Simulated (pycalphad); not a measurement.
## Effect of Zn content in Mg-Zn-Cu

CALPHAD calculation (pycalphad, COST 507 light-alloy database (1999)), 1 atm. These are 1990s assessments: newer ones move some temperatures and phases. Amounts are mole fractions of atoms. Kinetics are ignored, which matters at the lower temperatures.

Task: One of these alloys has its liquidus at 607 °C, its solidus at 369 °C, and holds hcp 0.91, MGZN 0.09 at 102 °C. Which?
A) Mg-1.23Zn-0.34Cu (at.%)
B) Mg-2.46Zn-0.34Cu (at.%)
C) Mg-1.85Zn-0.34Cu (at.%)
D) Mg-4.92Zn-0.34Cu (at.%)

Result: D, Mg-4.92Zn-0.34Cu (at.%). The others: Mg-1.23Zn-0.34Cu (at.%), liquidus 637, solidus 448; Mg-1.85Zn-0.34Cu (at.%), liquidus 632, solidus 442; Mg-2.46Zn-0.34Cu (at.%), liquidus 628, solidus 423

Database names, with the compositions (at.%) that they take in these runs: MGZN: Mg 48 Zn 46-48 Cu 4-6.
